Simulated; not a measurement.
# Unnamed-code run on PbO2 (Cmm2, 6 atoms in the cell): self-consistent single point

Level of theory: PBE (plane waves, PAW; the unnamed code).

Input as run:

Input for the unnamed code:
```yaml
crystal:
  lattice:
    - [4.97488000, 0.00000000, 0.00000000]
    - [0.00000000, 4.97488000, 0.00000000]
    - [0.00000000, 0.00000000, 3.40017000]
  atoms:
    - { symbol: Pb, position: [0.00000000, 0.00000000, 0.01470500] }
    - { symbol: Pb, position: [0.50000000, 0.50000000, 0.50000000] }
    - { symbol: O, position: [0.30700000, 0.30700000, 0.00000000] }
    - { symbol: O, position: [0.80700000, 0.19300000, 0.50000000] }
    - { symbol: O, position: [0.19300000, 0.80700000, 0.50000000] }
    - { symbol: O, position: [0.69300000, 0.69300000, 0.00000000] }
basis:
  ecutwfc: 30.9 Ry
kpoints:
  mp_grid:
    grid: [7, 7, 10]
hamiltonian:
  xc: pbe
  pseudopotentials:
    kind: paw
scf:
  occupations:
    method: fermi_dirac
    width: 0.0073 Ry
output:
  forces: true
  eigenvalues: true
  stress: true
```

Output, abridged:

```
WARN dft: RAYON_NUM_THREADS=1 ignored (pool sized by the plan → 1); use --threads N
Pseudopotentials: kind: paw
Pseudopotential: Pb, paw, valence charge 14
Pseudopotential: O, paw, valence charge 6
Crystal: 6 atoms, lattice volume = 84.152 Å³
Basis set: ecut = 420.4159175005146 eV, 1623 PW (Γ), exchange–correlation on 72×72×48 points (8 copies of the dense FFT grid, shifted against one another)
Bands: 32, of which v1, the nominal top of the filled ones, is band 26 counted from 1 (25 counted from 0)
Symmetry: 4 space group operations
Space group: Cmm2 (ITA 35), of the structure as read, at distance tolerance 4.4e-5 Å
k-points: 96 of 490 (time reversal used)
Initial density: superposition of atomic densities (neutral atoms: chi_scale 0, normalization atom), corrected by the library's trained network
Initial wavefunctions: pseudopotential atomic-orbital guess
Eigensolver: davidson
Functional: x = pbe(κ = 0.804, μ = 0.2195149727645171), c = pbe(β = 0.06672455060314922)
SCF iter   1: F=—  HF=-26077.347457 eV  |F-HF|=—  |Δ(HF+E_count)|=         —  Δρ=3.39e-3  dr2=7.42e-3  ethr=1.77e-3  ⟨swp⟩=6.3  Hψ=13876  notcnv=0  defer=8
all-band conjugate gradients solve this SCF's bands
preconditioner: auto → Resta (q_TF=auto, 2.518 Å⁻¹)
SCF iter   2: F=—  HF=-26077.347710 eV  |F-HF|=—  |Δ(HF+E_count)|=   2.53e-4  Δρ=1.48e-3  dr2=9.51e-4  ethr=1.43e-5  ⟨swp⟩=2.0  Hψ=6357  notcnv=0  defer=8
SCF iter   3: F=—  HF=-26077.347980 eV  |F-HF|=—  |Δ(HF+E_count)|=   2.70e-4  Δρ=7.03e-4  dr2=3.57e-4  ethr=1.83e-6  ⟨swp⟩=2.3  Hψ=3947  notcnv=0  defer=8
SCF iter   4: F=—  HF=-26077.348187 eV  |F-HF|=—  |Δ(HF+E_count)|=   2.07e-4  Δρ=1.22e-4  dr2=1.25e-5  ethr=6.86e-7  ⟨swp⟩=2.0  Hψ=4460  notcnv=0  defer=8
SCF iter   5: F=—  HF=-26077.348017 eV  |F-HF|=—  |Δ(HF+E_count)|=   1.70e-4  Δρ=9.83e-5  dr2=7.76e-6  ethr=2.40e-8  ⟨swp⟩=2.4  Hψ=5839  notcnv=0  defer=8
SCF iter   6: F=—  HF=-26077.348016 eV  |F-HF|=—  |Δ(HF+E_count)|=   8.51e-7  Δρ=3.52e-5  dr2=9.54e-7  ethr=1.49e-8  ⟨swp⟩=2.0  Hψ=3927  notcnv=0  defer=8
SCF iter   7: F=-26077.348016 eV  HF=-26077.348016 eV  |F-HF|=2.54e-8  |Δ(HF+E_count)|=   2.40e-7  Δρ=6.32e-6  dr2=3.92e-8  ethr=1.92e-10  ⟨swp⟩=9.4  Hψ=17748  notcnv=0
SCF 1 converged in 7 iterations: F = -26077.348016 eV  dr2 = 3.92e-8
SCF converged after 7 iterations
Free energy (F): -26077.348016 eV
Harris-Foulkes:  -26077.348016 eV  (|F-HF|=2.54e-8)
Internal energy: -26077.331088 eV  (E = F + TS)
E sigma→0 (E₀):  -26077.339552 eV
Entropy (-TS):   -0.016928 eV (-2.821 meV/atom)
Fermi energy:    8.215521 eV
--- Per-component energies (eV) ---
  E_band       = -79.091537
  E_kinetic    = 1283.393732
  E_local      = -3417.262601  (includes V_loc(G=0)·N_el)
  E_nonlocal   = 904.586730
  E_hartree    = 1316.276112
  E_xc         = -726.918409
  E_vxc        = -630.572916  (∫ρ·V_xc dr)
  E_paw        = -21468.787021  (= ΣΔE_a)
  E_vpaw       = -851.801311  (= ΣTr[D̂ρ^β])
  E_aug_tail   = 0.009637  (compensation charges beyond the density's cutoff)
  E_ewald      = -3968.629267
  E_smearing   = -0.016928  (= −TS)
  E_closure    = 0.000000  (closes the sum)
  Σ components = -26077.348016   (vs F -26077.348016, Δ=0.00e0)
--- Forces (eV/Å), atoms counted from 1 ---
  atom   1  Pb    -0.00000000     0.00000000    -0.76426366
  atom   2  Pb     0.00000000    -0.00000000    -0.00411685
  atom   3  O     -0.01688055    -0.01688055     0.00103598
  atom   4  O     -0.04385806     0.04385806     0.38315565
  atom   5  O      0.04385806    -0.04385806     0.38315565
  atom   6  O      0.01688055     0.01688055     0.00103598
  max |Σ_I F_I| component: 2.75e-6 eV/Å
--- Stress (GPa, compression-positive) ---
        6.960734      -0.133072      -0.000000
       -0.133072       6.960734      -0.000000
       -0.000000      -0.000000       8.583166
  P = ⅓ Tr σ = 7.5015 GPa (75.015 kbar)
  The stress holds the Pulay correction. Without it, at fixed plane waves, as pw.x and ABINIT print it: P = 6.9289 GPa
--- Band table (eV; the first three rows and the last of 96) ---
  k-point 0: bands = ["-10.2524", "-10.1418", "-8.5213", "-8.4761", "-7.4945", "-7.2808", "-7.2431", "-7.2074", "-7.0661", "-6.9521", "-6.9133", "-6.8896", "-6.8885", "-4.7837", "-0.0131", "4.7026", "4.7501", "4.7517", "5.9768", "6.2173", "6.3128", [...]
  k-point 1: bands = ["-10.1766", "-10.0871", "-8.7332", "-8.6995", "-7.4736", "-7.2524", "-7.0593", "-7.0179", "-7.0017", "-6.9488", "-6.9140", "-6.8487", "-6.8401", "-4.8601", "-0.0614", "4.6851", "4.8275", "4.8292", "5.0323", "6.0176", "6.7355", [...]
  k-point 2: bands = ["-9.9731", "-9.9347", "-9.1074", "-9.0843", "-7.4069", "-7.1755", "-7.0407", "-6.9750", "-6.9731", "-6.9377", "-6.9170", "-6.3888", "-6.3767", "-5.0974", "-0.1470", "3.7304", "4.6779", "5.0250", "5.0272", "6.1395", "6.4041", [...]
  k-point 95: bands = ["-9.8411", "-9.7314", "-9.4060", "-9.2645", "-7.0717", "-7.0676", "-6.9469", "-6.9440", "-6.8974", "-6.8887", "-6.6719", "-6.4650", "-5.3470", "-5.2406", "0.1347", "0.3175", "4.1124", "4.1241", "5.2514", "6.0894", "6.2053", [...]
```

The run converged in 7 iterations.

The starting cell has typed, rounded lattice constants, without a prior relaxation at this level. Its lattice was rescaled by up to half a per cent. One atom was moved a little off its site on purpose. Spin-orbit coupling is off. With a pressure of about 8 GPa the cell is away from its equilibrium volume at this level. The unnamed code's pressure includes its estimate of the finite-basis (Pulay) stress. Without the estimate this run gives 6.93 GPa. The run gives no clean gap (levels at the Fermi energy touch, overlap or are partly filled at this smearing), which alone does not show that the compound is a metal.
